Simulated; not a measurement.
# Li4ZrO4 (Cmcm): the host for defect calculations

Aim: the runs on the perfect crystal Li4ZrO4 (Cmcm) that a defect calculation needs first.

Main program and level: unnamed code; plane-wave PAW DFT, PBEsol; relaxation of the host's cell and atoms; PAW set soft_1, in the first sound run; inputs show where later runs differ.

This is a report of a sequence of runs, with most program output left out.

### Step 1. Starting point

The structure is orthorhombic, space group Cmcm (No. 63). Conventional cell: a = 8.292 Å, b = 7.480 Å, c = 6.462 Å, α = 90.00°, β = 90.00°, γ = 90.00°. Li has 4 O at 1.97 to 1.99 Å nearest. Nearest to Li lie 4 O at 1.99 to 2.19 Å. Nearest to Zr lie 4 O at 2.00 to 2.01 Å. Nearest to O lie 4 Li at 1.97 to 2.19 Å and 1 Zr at 2.01 Å. Nearest to O lie 4 Li at 1.99 Å and 1 Zr at 2.00 Å. Farther neighbours and most contacts between anions are not listed.

### Step 2. Host cell relaxation

Lattice and positions are set free, within the symmetry that the program keeps.

The input, cell/input.yaml:

```yaml
crystal:
  lattice:
    - [4.146159, -3.740052, 0.0]
    - [4.146159, 3.740052, 0.0]
    - [0.0, 0.0, 6.462177]
  atoms:
    - { symbol: Li, position: [0.843496, 0.843496, 0.0] }
    - { symbol: Li, position: [0.843496, 0.843496, 0.5] }
    - { symbol: Li, position: [0.40145, 0.881865, 0.25] }
    - { symbol: Li, position: [0.881865, 0.40145, 0.75] }
    - { symbol: Li, position: [0.118135, 0.59855, 0.25] }
    - { symbol: Li, position: [0.59855, 0.118135, 0.75] }
    - { symbol: Li, position: [0.156504, 0.156504, 0.0] }
    - { symbol: Li, position: [0.156504, 0.156504, 0.5] }
    - { symbol: Zr, position: [0.345733, 0.654267, 0.75] }
    - { symbol: Zr, position: [0.654267, 0.345733, 0.25] }
    - { symbol: O, position: [0.726796, 0.690575, 0.25] }
    - { symbol: O, position: [0.690575, 0.726796, 0.75] }
    - { symbol: O, position: [0.798048, 0.201952, 0.511036] }
    - { symbol: O, position: [0.798048, 0.201952, 0.988964] }
    - { symbol: O, position: [0.201952, 0.798048, 0.011036] }
    - { symbol: O, position: [0.201952, 0.798048, 0.488964] }
    - { symbol: O, position: [0.309425, 0.273204, 0.25] }
    - { symbol: O, position: [0.273204, 0.309425, 0.75] }
basis:
  ecutwfc: 420
  xc_grid: 2
hamiltonian:
  xc: pbesol
  pseudopotentials: { kind: paw, paw: { folder: soft_1 }, xc_functional: pbe }
kpoints:
  mp_grid: { grid: [5, 5, 5] }
scf:
  occupations: { method: fixed }
  max_iter: 100
relax:
  f_tol: 0.005
  max_steps: 60
  cell: {}
output:
  forces: true
  stress: true
checkpoint:
  write: "../cell.run"
  compress: false
  write_wavefunctions: false
  write_every: 100000
```

Launch:

```
dft run input.yaml --threads 4 --pin off --max-ram 7536MiB --backend cpu --events-out ev --progress --plain --runs-dir out
```

Run time: 41 s. Hardware: 4 threads of Arm Neoverse V2, shared host; peak memory 0.78 GiB; 2.7 min of CPU time.

The steps of the relaxation:

```tsv
step	energy less that of the first step (eV)	largest force component (eV/Å)	pressure (GPa)	volume (Å³)
1	0.0000	0.4732	-5.30	200.42
2	-0.1531	0.1887	-0.85	194.29
3	-0.1789	0.0701	-0.16	191.55
4	-0.1793	0.1399	-0.33	190.56
5	-0.1844	0.0159	-0.03	190.58
6	-0.1851	0.0091	0.00	190.36
7	-0.1851	0.0015	0.00	190.37
8	-0.1709	0.0016	-0.15	190.37
9	-0.1719	0.0024	0.00	189.98
10*	-0.1712	0.0024	0.00	189.98
```

Relaxation steps marked * repeat the geometry before them on a plane-wave basis chosen anew for their cell, so energy and pressure can jump there. The log counts 2 steps on a newly chosen plane-wave basis, not all of them marked here; energy and pressure can jump at such steps. Relaxation step 4 was tried and not accepted.

Forces are held to the 8 operations that the run works with; a distortion that breaks them can't arise in this run.

```tsv
conventional cell, symmetrised	before	after	change
a (Å)	8.292	8.156	-1.6 %
b (Å)	7.480	7.312	-2.2 %
c (Å)	6.462	6.372	-1.4 %
volume (Å³/atom)	11.13	10.55	-5.2 %
```

The atoms that moved most (Å, as changes of fractional coordinates times the final cell):

```tsv
atom	dx	dy	dz	length
Li6	-0.010	-0.020	0.000	0.023
Li5	-0.010	0.020	0.000	0.023
Li4	0.010	-0.020	0.000	0.023
Li3	0.010	0.020	0.000	0.023
Zr10	0.000	0.014	0.000	0.014
Zr9	0.000	-0.014	0.000	0.014
O18	-0.012	-0.007	0.000	0.014
O17	-0.012	0.007	0.000	0.014
```

This step gave:

```
pressure : -0.003530 GPa
```

The relaxation ends with a largest force component of 0.0024 eV/Å and a pressure of 0.00 GPa.

### Step 3. Dielectric tensors of the host

The response to a uniform electric field gives the electronic dielectric tensor.

This step: plane-wave PAW DFPT, PBEsol; dielectric tensors, Born charges and zone-centre modes of the host; PAW set soft_1.

The input, eps/input.yaml:

```yaml
crystal:
  lattice:
    - [4.0778871643, -3.6559576015, 0.0]
    - [4.0778871643, 3.6559576015, 0.0]
    - [0.0, 0.0, 6.3715415777]
  atoms:
    - { symbol: Li, position: [0.8436318033, 0.8436318033, 0.0] }
    - { symbol: Li, position: [0.8436318033, 0.8436318033, 0.5] }
    - { symbol: Li, position: [0.3998660422, 0.8858648011, 0.25] }
    - { symbol: Li, position: [0.8858648011, 0.3998660422, 0.75] }
    - { symbol: Li, position: [0.1141351989, 0.6001339578, 0.25] }
    - { symbol: Li, position: [0.6001339578, 0.1141351989, 0.75] }
    - { symbol: Li, position: [0.1563681967, 0.1563681967, 0.0] }
    - { symbol: Li, position: [0.1563681967, 0.1563681967, 0.5] }
    - { symbol: Zr, position: [0.3477099745, 0.6522900255, 0.75] }
    - { symbol: Zr, position: [0.6522900255, 0.3477099745, 0.25] }
    - { symbol: O, position: [0.7273151812, 0.6930640316, 0.25] }
    - { symbol: O, position: [0.6930640316, 0.7273151812, 0.75] }
    - { symbol: O, position: [0.7962751823, 0.2037248177, 0.5108729342] }
    - { symbol: O, position: [0.7962751823, 0.2037248177, 0.9891270658] }
    - { symbol: O, position: [0.2037248177, 0.7962751823, 0.0108729342] }
    - { symbol: O, position: [0.2037248177, 0.7962751823, 0.4891270658] }
    - { symbol: O, position: [0.3069359684, 0.2726848188, 0.25] }
    - { symbol: O, position: [0.2726848188, 0.3069359684, 0.75] }
basis:
  ecutwfc: 420
hamiltonian:
  xc: pbesol
  pseudopotentials: { kind: paw, paw: { folder: soft_1 }, xc_functional: pbe }
kpoints:
  mp_grid: { grid: [5, 5, 4] }
scf:
  occupations: { method: fixed }
  max_iter: 100
phonons:
  method: dfpt
  dielectric: true
  rigid_motions: translations
```

It took 7 min on 4 threads; peak memory 2.8 GiB; 27 min of CPU time.

Electronic dielectric tensor:

```
3.42 0.00 0.00
0.00 3.22 0.00
0.00 0.00 3.39
```

Static dielectric tensor:

```
8.13 0.00 0.00
0.00 7.82 0.00
0.00 0.00 7.48
```

The principal values of the electronic dielectric tensor are 3.22, 3.39 and 3.42. The principal values of the static dielectric tensor are 7.48, 7.82 and 8.13.

### Step 4. Primitive cell on a dense mesh

A dense mesh gives the host's converged energy, against which the supercell's sampling is tested.

This step: plane-wave PAW DFT, PBEsol; single point of the host's primitive cell on a dense mesh; PAW set soft_1.

dense/input.yaml, as its differences from eps/input.yaml of step 3:

```diff
@@ -26,2 +26,3 @@
   ecutwfc: 420
+  xc_grid: 2
 hamiltonian:
@@ -30,9 +31,5 @@
 kpoints:
-  mp_grid: { grid: [5, 5, 4] }
+  mp_grid: { grid: [5, 5, 5] }
 scf:
-  occupations: { method: fixed }
-  max_iter: 100
-phonons:
-  method: dfpt
-  dielectric: true
-  rigid_motions: translations
+  occupations: { method: fermi_dirac, width: 0.01 }
+  max_iter: 80
```

The job ended after 4 s (4 threads; peak memory 0.72 GiB; 15 s of CPU time).

### Step 5. Self-consistent run

This step: plane-wave PAW DFT, PBEsol; single point of the defect-free supercell, a test of its k-points; PAW set soft_1.

System of this step: Li4ZrO4 (Cmcm). The cell holds 72 atoms: 32 Li, 8 Zr and 32 O. Cell: a = 9.698 Å, b = 10.350 Å, c = 10.954 Å, α = 54.1°, β = 59.8°, γ = 66.1°.

The input, pristine.sampling/input.yaml:

```yaml
crystal:
  lattice:
    - [0.0, 7.3119152029, 6.3715415777]
    - [8.1557743285, 0.0, 6.3715415777]
    - [8.1557743285, 7.3119152029, 0.0]
  atoms:
    - { symbol: Li, position: [0.0781840983, 0.9218159017, 0.4218159017] }
    - { symbol: Li, position: [0.0781840983, 0.9218159017, 0.9218159017] }
    - { symbol: Li, position: [0.5781840983, 0.4218159017, 0.4218159017] }
    - { symbol: Li, position: [0.5781840983, 0.4218159017, 0.9218159017] }
    - { symbol: Li, position: [0.3281840983, 0.1718159017, 0.1718159017] }
    - { symbol: Li, position: [0.3281840983, 0.1718159017, 0.6718159017] }
    - { symbol: Li, position: [0.8281840983, 0.6718159017, 0.1718159017] }
    - { symbol: Li, position: [0.8281840983, 0.6718159017, 0.6718159017] }
[... 60 atom lines left out ...]
    - { symbol: O, position: [0.2386575906, 0.5113424094, 0.2784679842] }
    - { symbol: O, position: [0.2386575906, 0.5113424094, 0.7784679842] }
    - { symbol: O, position: [0.7386575906, 0.0113424094, 0.2784679842] }
    - { symbol: O, position: [0.7386575906, 0.0113424094, 0.7784679842] }
basis:
  ecutwfc: 420
  xc_grid: 2
hamiltonian:
  xc: pbesol
  pseudopotentials: { kind: paw, paw: { folder: soft_1 }, xc_functional: pbe }
kpoints:
  mp_grid: { grid: [1, 1, 1], shift: [0.25, 0.25, 0.25] }
scf:
  occupations: { method: fermi_dirac, width: 0.01 }
  max_iter: 80
```

The job ended after 5.2 s (4 threads; peak memory 1.4 GiB).

This step gave:

* energy over dense mesh: 0.001013 eV/atom

### Step 6. Defect free supercell relaxed from its symmetric sites

This cell, the one that will hold the defects, is built from the relaxed host. Its coarser k-points can move the atoms a little, so it is relaxed from the symmetric sites, as the reference for the test of stability.

This step: plane-wave PAW DFT, PBEsol; relaxation of the defect-free supercell from its symmetric sites; PAW set soft_1.

pristine.symmetric/input.yaml, as its differences from pristine.sampling/input.yaml of step 5:

```diff
@@ -89 +89,12 @@
   max_iter: 80
+output:
+  forces: true
+relax:
+  f_tol: 0.01
+  max_steps: 60
+  escape_saddle: false
+checkpoint:
+  write: "../pristine.symmetric.run"
+  compress: false
+  write_wavefunctions: false
+  write_every: 100000
```

The job ended after 9.1 s (4 threads; peak memory 1.4 GiB; 32 s of CPU time).

No atom moved by 0.005 Å in the relaxation.

### Step 7. Defect free supercell relaxed from displaced atoms

This step: plane-wave PAW DFT, PBEsol; relaxation of the defect-free supercell from random displacements, a test of the host's stability; PAW set soft_1.

pristine.rattled/input.yaml, as its differences from pristine.symmetric/input.yaml of step 6:

```diff
@@ -93,6 +93,6 @@
   f_tol: 0.01
-  max_steps: 60
-  escape_saddle: false
+  max_steps: 120
+  random_displacement: { amplitude: 0.08, seed: 5034 }
 checkpoint:
-  write: "../pristine.symmetric.run"
+  write: "../pristine.rattled.run"
   compress: false
```

The job ended after 35 s (4 threads; peak memory 1.4 GiB; 2.2 min of CPU time).

Step by step:

```tsv
step	energy less that of the first step (eV)	largest force component (eV/Å)
1	0.0000	3.4743
2	-1.9985	0.6690
3	-2.4573	0.0565
4	-2.4615	0.0168
5	-2.4615	0.0034
```

The relaxation ends 34 meV an atom lower than the displaced start, with a largest force component of 0.0034 eV/Å.

### Step 8. What came out

```json
{
 "primitive cell vectors, lengths": "5.477, 5.477, 6.372 Å",
 "electronic dielectric constant": "principal values (3.22, 3.39, 3.42)",
 "static dielectric constant": "principal values (7.48, 7.82, 8.13)",
 "gap on the k-mesh of the response run (PBEsol)": "4.40 eV",
 "supercell relaxed in its symmetry less the displaced and relaxed one": "0.000 eV",
 "energy an atom at one point at (¼, ¼, ¼) less that on the dense mesh": "0.001 eV"
}
```

Step 7: The energy fell by 2.462 eV from the randomly displaced start; the atoms end within 0.005 Å of the sites as typed, once the mean shift is taken out. The displaced cell ends within 0.01 eV of the symmetric one relaxed in its symmetry, so no lower structure shows in this supercell. The k-mesh can miss the band edges, so this gap is an upper bound at this level. All at zero temperature.

[Logs are printed without paths, hosts, clocks, repeated set-up lines and the standing remarks that a program may print on its own settings, such as how far it seeks lower states.]

[Hosts, paths, dates, database ids (printed as entryN), source tags and the programs' standing remarks are cut or masked in the printed files.]

[Runs of the host that timed out are not shown.]

[For some hosts the program warned that the k-mesh of the response run may be too coarse for force constants and the static dielectric constant; such warnings are not always shown.]
